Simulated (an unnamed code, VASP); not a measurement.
## CdBr: VASP beside the unnamed code

Aim: how closely do two programs agree when they are given the same cell, functional and k mesh? The cell is invented: other elements were put on sites of a known structure type. It may not be a known or stable phase. The cell comes out of the VASP series on this material, whose earlier steps may have relaxed, scaled or displaced it; both programs get it as it stands.

Calculated with the unnamed code; plane waves, with VASP 6.6.1 beside it; single point at PBE and single point at BLYP.

## Step 1: The structure

The structure is cubic, space group Fm-3m (No. 225). Conventional cell: a = 6.200 Å, b = 6.200 Å, c = 6.200 Å, α = 90.00°, β = 90.00°, γ = 90.00°. Nearest to Cd lie 6 Br at 3.10 Å. Br has 6 Cd at 3.10 Å nearest. Farther neighbours and most contacts between anions are not listed.

Coordinates:

```cif
data_structure
_symmetry_space_group_name_H-M 'Fm-3m'
_symmetry_Int_Tables_number 225
_cell_length_a 6.2005
_cell_length_b 6.2005
_cell_length_c 6.2005
_cell_angle_alpha 90.000
_cell_angle_beta 90.000
_cell_angle_gamma 90.000
_cell_volume 238.38
loop_
_atom_site_label
_atom_site_type_symbol
_atom_site_symmetry_multiplicity
_atom_site_Wyckoff_symbol
_atom_site_fract_x
_atom_site_fract_y
_atom_site_fract_z
_atom_site_occupancy
Cd1 Cd 4 a 0.00000 0.00000 0.00000 1
Br1 Br 4 b 0.50000 0.00000 0.00000 1
```

## Step 2: VASP: single point, PBE

With cell and atoms fixed, the geometry can't cause a difference; cores, projectors, grids and the points listed under the comparison can.

Lines of VASP's logs that name or quote its potential files are left out.

INCAR reads:

```
SYSTEM = CdBr
PREC = Accurate
ENCUT = 400
EDIFF = 1E-06
NELM = 100
ISMEAR = -1
SIGMA = 0.05
LREAL = .FALSE.
ALGO = Normal
GGA = PE
LORBIT = 11
LWAVE = .FALSE.
LCHARG = .TRUE.
ISIF = 2
LELF = .TRUE.
LVHAR = .TRUE.
```

POSCAR reads:

```
CdBr
1.0
    0.0000000000      3.1002253643      3.1002253643
    3.1002253643      0.0000000000      3.1002253643
    3.1002253643      3.1002253643      0.0000000000
Cd Br
1 1
Direct
    0.0000000000      0.0000000000      0.0000000000
    0.5000000000      0.5000000000      0.5000000000
```

KPOINTS reads:

```
Automatic mesh
0
Gamma
8 8 8
0 0 0
```

PAW data sets: Cd and Br (PBE family, release 64).

The run is started by

```console
mpirun -np 1 vasp_std
```

Numbers of over 12 decimals in the logs are rounded to 6 here.

Log:

```text
[banner, memory and clock lines left out]
running    1 mpi-ranks, on    1 nodes
 distrk:  each k-point on    1 cores,    1 groups
 distr:  one band on    1 cores,    1 groups

 POSCAR found type information on POSCAR CdBr
 POSCAR found :  2 types and       2 ions
 LDA part: xc-table for (Slater+PW92), standard interpolation
 POSCAR, INCAR and KPOINTS ok, starting setup
 FFT: planning ... GRIDC
 FFT: planning ... GRID_SOFT
 FFT: planning ... GRID
 WAVECAR not read
 entering main loop
       N       E                     dE             d eps       ncg     rms          rms(c)
DAV:   1     0.106474648855E+03    0.10647E+03   -0.80342E+03   762   0.102E+03
DAV:   2     0.186800169853E+01   -0.10461E+03   -0.10088E+03   902   0.279E+02
DAV:   3    -0.320207169591E+01   -0.50701E+01   -0.50588E+01   814   0.625E+01
DAV:   4    -0.322770471732E+01   -0.25633E-01   -0.25629E-01   859   0.454E+00
DAV:   5    -0.322784569403E+01   -0.14098E-03   -0.14098E-03   819   0.319E-01    0.629E+00
DAV:   6    -0.306627737947E+01    0.16157E+00   -0.28253E-01   824   0.563E+00    0.349E+00
DAV:   7    -0.305484192609E+01    0.11435E-01   -0.77546E-02   774   0.204E+00    0.112E+00
DAV:   8    -0.305490801727E+01   -0.66091E-04   -0.70609E-03   814   0.110E+00    0.204E-01
DAV:   9    -0.305503359490E+01   -0.12558E-03   -0.94601E-04   859   0.362E-01    0.361E-02
DAV:  10    -0.305504459115E+01   -0.10996E-04   -0.64176E-05   789   0.116E-01    0.316E-02
DAV:  11    -0.305505592037E+01   -0.11329E-04   -0.26466E-05   764   0.580E-02    0.113E-02
DAV:  12    -0.305505603127E+01   -0.11091E-06   -0.12767E-06   595   0.144E-02
   1 F= -.30550560E+01 E0= -.30516950E+01  d E =-.672209E-02
```

Parts of OUTCAR (step 2):

```text
ion  position               nearest neighbor table
   1  0.000  0.000  0.000-   2 3.10   2 3.10   2 3.10   2 3.10   2 3.10   2 3.10
   2  0.500  0.500  0.500-   1 3.10   1 3.10   1 3.10   1 3.10   1 3.10   1 3.10

  LATTYP: Found a face centered cubic cell.
 ALAT       =     6.2004507286

 Subroutine GETGRP returns: Found 48 space group operations
 (whereof 48 operations were pure point group operations)

The static configuration has the point symmetry O_h .

 Found     29 irreducible k-points:

   k-points           NKPTS =     29   k-points in BZ     NKDIM =     29   number of bands    NBANDS=     13

   dimension x,y,z NGX =    30 NGY =   30 NGZ =   30
   dimension x,y,z NGXF=    60 NGYF=   60 NGZF=   60

   ENCUT  =  400.0 eV  29.40 Ry    5.42 a.u.   7.15  7.15  7.15*2*pi/ulx,y,z

   NELECT =      19.0000    total number of electrons

 k-points in reciprocal lattice and weights: Automatic mesh
   0.00000000  0.00000000  0.00000000       0.002
   0.12500000  0.00000000  0.00000000       0.016
   0.25000000  0.00000000  0.00000000       0.016
   0.37500000  0.00000000  0.00000000       0.016
   0.50000000  0.00000000  0.00000000       0.008
   0.12500000  0.12500000  0.00000000       0.012
   0.25000000  0.12500000  0.00000000       0.047
   0.37500000  0.12500000  0.00000000       0.047
   0.50000000  0.12500000  0.00000000       0.047
[...]
-0.37500000  0.50000000  0.12500000       0.023
  -0.25000000  0.50000000  0.25000000       0.012

 average (electrostatic) potential at core
       1 -39.9113       2 -64.8301

 E-fermi :   1.9777

 k-point     1 :       0.0000    0.0000    0.0000
  band No.  band energies     occupation
    ...
      6      -6.5423      2.00000
      7      -1.4861      2.00000
      8      -1.4861      2.00000
      9      -1.4861      2.00000
     10      -0.5913      2.00000
     11       9.0290      0.00000
     12       9.0290      0.00000
     13       9.0290      0.00000

 k-point     2 :       0.1250    0.0000    0.0000
  band No.  band energies     occupation
    ...
      6      -6.5324      2.00000
      7      -2.2543      2.00000
      8      -1.4457      2.00000
      9      -1.4457      2.00000
     10       0.2999      2.00000
     11       7.5168      0.00000
     12       8.1278      0.00000
     13       8.1278      0.00000

 k-point     3 :       0.2500    0.0000    0.0000
  band No.  band energies     occupation
    ...
      6      -6.5075      2.00000
      7      -3.1131      2.00000
      8      -1.3454      2.00000
      9      -1.3454      2.00000
     10       1.5087      1.99983
     11       5.9368      0.00000
     12       6.9868      0.00000
     13       6.9868      0.00000

  Total        0.0082259      0.0082259      0.0082259      0.0000000      0.0000000      0.0000000
  in kB        0.2211481      0.2211481      0.2211481      0.0000000      0.0000000      0.0000000
  external PRESSURE =       0.2211481 kB  Pullay stress =       0.0000000 kB

  energy-cutoff  :      400.00
  volume of cell :       59.59
      direct lattice vectors                 reciprocal lattice vectors
     0.000000000  3.100225364  3.100225364    -0.161278598  0.161278598  0.161278598
     3.100225364  0.000000000  3.100225364     0.161278598 -0.161278598  0.161278598
     3.100225364  3.100225364  0.000000000     0.161278598  0.161278598 -0.161278598

 POSITION                                       TOTAL-FORCE (eV/Angst)
 -----------------------------------------------------------------------------------
      0.00000      0.00000      0.00000        -0.000000     -0.000000     -0.000000
      3.10023      3.10023      3.10023         0.000000      0.000000      0.000000
 -----------------------------------------------------------------------------------
    total drift:                               -0.000000      0.000000      0.000000

  FREE ENERGIE OF THE ION-ELECTRON SYSTEM (eV)
  ---------------------------------------------------
  free  energy   TOTEN  =        -3.0550560313 eV

  energy  without entropy=       -3.0483339459  energy(sigma->0) =       -3.05169499

 total charge
# of ion       s       p       d       tot
------------------------------------------
    1        0.566   0.105   9.545  10.216
    2        1.630   3.160   0.019   4.808
--------------------------------------------------
tot          2.196   3.265   9.564  15.024

[... 3 further parts left out ...]
```

The run ends at a pressure of 0.02 GPa.

## Step 3: unnamed code: single point, PBE

The unnamed code runs on its default PAW (the set named soft_2) files.

The same cell, functional, mesh and smearing now go to the unnamed code, which takes its cutoff from its data sets.

input.yaml reads:

```yaml
crystal:
  lattice:
    - [0.0, 3.1002253643, 3.1002253643]
    - [3.1002253643, 0.0, 3.1002253643]
    - [3.1002253643, 3.1002253643, 0.0]
  atoms:
    - { symbol: Cd, position: [0.0, 0.0, 0.0] }
    - { symbol: Br, position: [0.5, 0.5, 0.5] }
hamiltonian:
  xc: pbe
  pseudopotentials: { kind: paw }
kpoints:
  mp_grid: { grid: [8, 8, 8] }
scf:
  occupations: { method: fermi_dirac, width: 0.05 }
  n_extra_bands: 4
output:
  forces: true
  stress: true
  eigenvalues: true
```

The run is started by

```console
dft run input.yaml --threads 2 --pin off --max-ram 4608MiB --backend cpu --events-out ev --progress --plain --runs-dir out
```

Log:

```text
scf.n_extra_bands = 4 over 14 filled bands (N_el = 27.0): the run solves 18 bands
Engine: dft, aarch64-unknown-linux-gnu
Pseudopotentials: kind: paw
Pseudopotential: Cd, paw, valence charge 20, recommended cutoff 420 eV (normal), Cd.paw
Pseudopotential: Br, paw, valence charge 7, recommended cutoff 420 eV (normal), Br.paw
Functional definition: PBE
  parameter kappa = 0.804
  parameter beta = 0.066725
  exchange = pbe_x(kappa = kappa, mu = beta*pi^2/3)
  correlation = pbe_c(beta = beta)
Crystal: 2 atoms, lattice volume = 59.595 Å³
Basis set: ecut = 420 eV, 1211 PW (Γ), exchange–correlation on 60×60×60 points (8 copies of the dense FFT grid, shifted against one another)
Bands: 18, of which v1, the nominal top of the filled ones, is band 14 counted from 1 (13 counted from 0)
Symmetry: 48 space group operations
Space group: Fm-3m (ITA 225), of the structure as read, at distance tolerance 3.9e-5 Å
k-points: 29 of 512
Non-local potential: Cd, projectors of the file, l = 0: 3, l = 1: 2, l = 2: 2, l = 3: 1
Non-local potential: Br, projectors of the file, l = 0: 2, l = 1: 2, l = 2: 2
PAW form: soft (Blöchl's): semilocal exchange-correlation on the pseudo side does not see the compensation charge
PAW one-centre angular grid: Cd, 590 points (default); XC on 64 Gauss nodes
PAW one-centre angular grid: Br, 110 points (default); XC on 64 Gauss nodes
Initial density: superposition of atomic densities (neutral atoms: chi_scale 0, normalization atom), corrected by the library's trained network
Initial wavefunctions: pseudopotential atomic-orbital guess
Functional: x = pbe(κ = 0.804, μ = 0.219515), c = pbe(β = 0.066725)
SCF iter   1: F=—  HF=-11038.300235 eV  |F-HF|=—  |Δ(HF+E_count)|=         —  Δρ=1.53e-3  dr2=1.90e-3  ethr=1.77e-3  ⟨swp⟩=6.0  Hψ=2514  notcnv=0
preconditioner: auto → Kerker (q_TF=auto, 2.391 Å⁻¹)  [metal: Δε(μ)=0.067 eV  Ē_g=12.204 eV  σ=0.050 eV  W_gap=0.30  n_scr=14 (ndim 8)  ℏωp=21.0 eV  f_vac=0.055  D(μ)=0.82/eV (n_scr^D=0)]
SCF iter   2: F=—  HF=-11038.300554 eV  |F-HF|=—  |Δ(HF+E_count)|=   3.20e-4  Δρ=6.97e-4  dr2=4.97e-4  ethr=7.04e-6  ⟨swp⟩=3.2  Hψ=1300  notcnv=0
SCF iter   3: F=—  HF=-11038.300495 eV  |F-HF|=—  |Δ(HF+E_count)|=   5.97e-5  Δρ=2.59e-4  dr2=7.56e-5  ethr=1.84e-6  ⟨swp⟩=2.4  Hψ=696  notcnv=0
SCF iter   4: F=—  HF=-11038.300491 eV  |F-HF|=—  |Δ(HF+E_count)|=   3.89e-6  Δρ=6.80e-5  dr2=1.99e-6  ethr=2.80e-7  ⟨swp⟩=2.0  Hψ=736  notcnv=0
SCF iter   5: F=—  HF=-11038.300492 eV  |F-HF|=—  |Δ(HF+E_count)|=   1.30e-6  Δρ=1.28e-5  dr2=1.51e-7  ethr=7.37e-9  ⟨swp⟩=2.3  Hψ=848  notcnv=0
SCF iter   6: F=-11038.300492 eV  HF=-11038.300492 eV  |F-HF|=2.25e-8  |Δ(HF+E_count)|=   1.18e-7  Δρ=4.74e-6  dr2=1.41e-8  ethr=3.70e-10  ⟨swp⟩=6.2  Hψ=2381  notcnv=0
SCF 1 converged in 6 iterations: F = -11038.300492 eV  dr2 = 1.41e-8
  greatest PAW one-centre occupation: 1.000 electrons in one spin orbital (limit 2), on the Cd atom at site 0 (counted from 0), in its partial waves of l = 0
SCF converged after 6 iterations
Free energy (F): -11038.300492 eV
Harris-Foulkes:  -11038.300492 eV  (|F-HF|=2.25e-8)
Internal energy: -11038.293762 eV  (E = F + TS)
E sigma→0 (E₀):  -11038.297127 eV
Entropy (-TS):   -0.006730 eV (-3.365 meV/atom)
Fermi energy:    7.308371 eV
--- Per-component energies (eV) ---
  E_band       = -533.066985
  E_kinetic    = 637.456392
  E_local      = -4130.863242  (includes V_loc(G=0)·N_el)
  E_nonlocal   = 103.591227
  E_hartree    = 1866.708978
  E_xc         = -439.598431
  E_vxc        = -323.028464  (∫ρ·V_xc dr)
  E_paw        = -6330.881040  (= ΣΔE_a)
  E_vpaw       = -553.640066  (= ΣTr[D̂ρ^β])
  E_aug_tail   = 0.000014  (compensation charges beyond the density's cutoff)
  E_ewald      = -2744.707660
  E_smearing   = -0.006730  (= −TS)
  E_closure    = 0.000000  (closes the sum)
  Σ components = -11038.300492   (vs F -11038.300492, Δ=0.00e0)
--- Forces (eV/Å), atoms counted from 1 ---
  atom   1  Cd    -0.00000000     0.00000000     0.00000000
  atom   2  Br     0.00000000    -0.00000000    -0.00000000
  max |Σ_I F_I| component: 1.45e-30 eV/Å
--- Stress (GPa, compression-positive) ---
        0.303590       0.000000      -0.000000
       -0.000000       0.303590       0.000000
       -0.000000      -0.000000       0.303590
  P = ⅓ Tr σ = 0.3036 GPa (3.036 kbar)
--- Band table (eV; the first three rows and the last of 29) ---
  k-point 0: bands = [... 10 lower, 3.8357, 3.8357, 3.8357, 4.7407, 14.3632, 14.3632, 14.3632, 14.5310]
  k-point 1: bands = [... 10 lower, 3.0710, 3.8768, 3.8768, 5.6292, 12.8409, 13.4553, 13.4553, 14.8573]
  k-point 2: bands = [... 10 lower, 2.2138, 3.9787, 3.9787, 6.8387, 11.2607, 12.3137, 12.3137, 14.8786]
  k-point 28: bands = [... 10 lower, 2.6349, 2.6349, 2.8340, 7.2425, 11.1841, 12.0696, 12.0696, 16.2279]
```

The job ended after 1.6 s (2 threads of Arm Neoverse N1, shared host; peak memory 0.31 GiB; 2.8 s of CPU time).

The run ends at a pressure of 0.30 GPa.

## Step 4: Side by side

Known differences besides the PAW data sets themselves: the data sets hold 27 valence electrons in the unnamed code (default PAW (the set named soft_2) files) and 19 in VASP; the cutoff is 420 eV in the unnamed code and 400 eV in VASP; VASP leaves aspherical gradient terms in its spheres out (LASPH is not set), the unnamed code keeps them. Total energies have different zeros and are not compared.

The two programs side by side:

| quantity | unnamed code | VASP | difference |
| --- | --- | --- | --- |
| pressure (GPa) | 0.30 | 0.02 | +0.28 |

## Step 5: VASP: single point, BLYP

A single point gives forces, pressure and levels at one fixed geometry, so differences don't come from the geometry; what else differs is listed under the comparison.

INCAR reads:

```
SYSTEM = CdBr
PREC = Accurate
ENCUT = 400
EDIFF = 1E-06
NELM = 100
ISMEAR = -1
SIGMA = 0.05
LREAL = .FALSE.
ALGO = Normal
GGA = B5
ALDAX = 1
AGGAX = 1
AGGAC = 1
ALDAC = 0
ISPIN = 2
MAGMOM = 0.5 0
LORBIT = 11
LWAVE = .FALSE.
LCHARG = .FALSE.
ISIF = 2
```

POSCAR reads:

```
CdBr
1.0
    0.0000000000      3.1002253643      3.1002253643
    3.1002253643      0.0000000000      3.1002253643
    3.1002253643      3.1002253643      0.0000000000
Cd Br
1 1
Direct
    0.0183200000      0.0136980000     -0.0076530000
    0.5088800000      0.4943270000      0.4739650000
```

KPOINTS is that of step 2.

The run is started by

```console
mpirun -np 1 vasp_std
```

Log:

```text
[banner, memory and clock lines left out]
running    1 mpi-ranks, on    1 nodes
[...]
|                                                                             |
|               ----> ADVICE to this user running VASP <----                  |
|                                                                             |
|     You enforced a specific xc type in the INCAR file but a different       |
|     [... a line on the potential file left out ...]
|     I HOPE YOU KNOW WHAT YOU ARE DOING!                                     |
|                                                                             |

 LDA part: xc-table for (Slater(with rela. corr.)+VWN5), standard interpolation
 POSCAR, INCAR and KPOINTS ok, starting setup
[...]
entering main loop
       N       E                     dE             d eps       ncg     rms          rms(c)
DAV:   1     0.107610783934E+03    0.10761E+03   -0.79875E+03 13800   0.103E+03
DAV:   2     0.251245377280E+01   -0.10510E+03   -0.10138E+03 16321   0.280E+02
DAV:   3    -0.249680236382E+01   -0.50093E+01   -0.49849E+01 14865   0.627E+01
DAV:   4    -0.252296409273E+01   -0.26162E-01   -0.26131E-01 15140   0.459E+00
[...]
DAV:  12    -0.233995098139E+01   -0.94016E-05   -0.57887E-06 13965   0.268E-02    0.145E-02
DAV:  13    -0.233994994372E+01    0.10377E-05   -0.22138E-06 13670   0.164E-02    0.227E-03
DAV:  14    -0.233994985008E+01    0.93641E-07   -0.16859E-07  6985   0.399E-03
   1 F= -.23399499E+01 E0= -.23367140E+01  d E =-.647166E-02  mag=    -0.0000
```

OUTCAR, selected parts (step 5):

```text
  Total        1.0088686      0.9628828      0.9668862     -0.0142648     -0.0109895     -0.0151521
  in kB       27.1228541     25.8865528     25.9941818     -0.3835003     -0.2954470     -0.4073543
  external PRESSURE =      26.3345296 kB  Pullay stress =       0.0000000 kB

 POSITION                                       TOTAL-FORCE (eV/Angst)
 -----------------------------------------------------------------------------------
      3.11897      3.13330      0.09926        -0.141204     -0.100898     -0.104812
      3.00192      3.04704      3.11017         0.141204      0.100898      0.104812
 -----------------------------------------------------------------------------------
    total drift:                               -0.000163      0.000065     -0.000249

  FREE ENERGIE OF THE ION-ELECTRON SYSTEM (eV)
  ---------------------------------------------------
  free  energy   TOTEN  =        -2.3399498501 eV

  energy  without entropy=       -2.3334781919  energy(sigma->0) =       -2.33671402

 magnetization (x)
# of ion       s       p       d       tot
------------------------------------------
    1        0.000  -0.000  -0.000  -0.000
    2        0.000   0.000   0.000   0.000
--------------------------------------------------
tot          0.000   0.000  -0.000   0.000

[... 1 part as in an earlier step ...]

[... 2 further parts left out ...]
[key lines of the parts left out:]
E-fermi :   2.2900
```

The run ends at a pressure of 2.63 GPa, with forces up to 0.20 eV/Å.

## Step 6: unnamed code: single point, BLYP

The same cell, functional (in two slightly different forms), mesh and smearing now go to the unnamed code, which takes its cutoff from its data sets.

The cell comes out of the VASP series on this material, whose earlier steps may have relaxed, scaled or displaced it; both programs get it as it stands.

input.yaml, the sections that differ from step 3:

```yaml
crystal:
  lattice:
    - [0.0, 3.1002253643, 3.1002253643]
    - [3.1002253643, 0.0, 3.1002253643]
    - [3.1002253643, 3.1002253643, 0.0]
  atoms:
    - { symbol: Cd, position: [0.01832, 0.013698, -0.007653], spin: 0.5 }
    - { symbol: Br, position: [0.50888, 0.494327, 0.473965] }
hamiltonian:
  xc: blyp
  pseudopotentials: { kind: paw }
magnetization:
  spin_polarized: true
# kpoints, scf, output: as in step 3
```

The run is started by

```console
dft run input.yaml --threads 2 --pin off --max-ram 4608MiB --backend cpu --events-out ev --progress --plain --runs-dir out
```

Log:

```text
[...]
Crystal: 2 atoms, lattice volume = 59.595 Å³
Basis set: ecut = 420 eV, 1211 PW (Γ), exchange–correlation on 60×60×60 points (8 copies of the dense FFT grid, shifted against one another)
Bands: 18, of which v1, the nominal top of the filled ones, is band 14 counted from 1 (13 counted from 0)
Symmetry: 1 space group operations
[...]
k-point 0 ↑: bands = [... 10 lower, 4.1787, 4.1858, 4.1869, 5.0795, 14.2817, 14.4875, 14.5927, 15.0545]
  k-point 1 ↑: bands = [... 10 lower, 3.4100, 4.2207, 4.2422, 5.9536, 13.1601, 13.7745, 13.8066, 15.1788]
  k-point 2 ↑: bands = [... 10 lower, 2.5569, 4.3153, 4.3312, 7.1562, 11.6362, 12.6886, 12.7030, 15.3829]
  k-point 259 ↓: bands = [... 10 lower, 1.8500, 4.4698, 4.4743, 8.9999, 9.5370, 11.6210, 11.6319, 16.6093]
[key lines of the parts left out:]
SCF converged after 13 iterations
Magnetization: -0.0000 μB (13.5000 up, 13.5000 down)
Free energy (F): -11065.672427 eV
Fermi energy:    7.582121 eV
P = ⅓ Tr σ = 2.8599 GPa (28.599 kbar)
```

Wall time 53 s (2 threads); peak memory 0.74 GiB; 1.7 min of CPU time.

The run ends at a pressure of 2.86 GPa, with forces up to 0.20 eV/Å.

## Step 7: Differences

What differs besides the data sets and the points named for the pairs above, as far as they apply: the unnamed code makes its cores anew for this functional, VASP keeps those of its PBE data sets; VASP's log shows a relativistic correction to its local exchange, the unnamed code's none. Total energies have different zeros and are not compared.

The two programs side by side:

| quantity | unnamed code | VASP | difference |
| --- | --- | --- | --- |
| pressure (GPa) | 2.86 | 2.63 | +0.23 |

Forces (eV/Å; atoms numbered as in POSCAR):

| atom | unnamed code x, y, z | VASP x, y, z |
| --- | --- | --- |
| Cd1 | -0.137, -0.098, -0.101 | -0.141, -0.101, -0.105 |
| Br2 | 0.137, 0.098, 0.101 | 0.141, 0.101, 0.105 |

The forces differ by 3.8 meV/Å r.m.s., which is 3.3 % of the r.m.s. force of 0.12 eV/Å (both taken over all components).

## Step 8: Results

```yaml
difference_in_pressure_single_point_pbe: 0.28 GPa
r_m_s_force_difference_single_point_blyp: 3.8 meV/Å
```

The r.m.s. force difference is 3.8 meV/Å (single point, BLYP), within the 12 meV/Å picked in this series as the mark of a large difference. Differences of this kind measure data sets and numerical settings, not the functional's error against experiment.

[Lines on the potential files, build, host, timing and source positions are cut from VASP's logs without a mark.]

[Logs are printed without paths, hosts, clocks, repeated set-up lines and the standing remarks that a program may print on its own settings, such as how far it seeks lower states.]

[Hosts, paths, dates, database ids (printed as entryN), source tags and the programs' standing remarks are cut or masked in the printed files.]
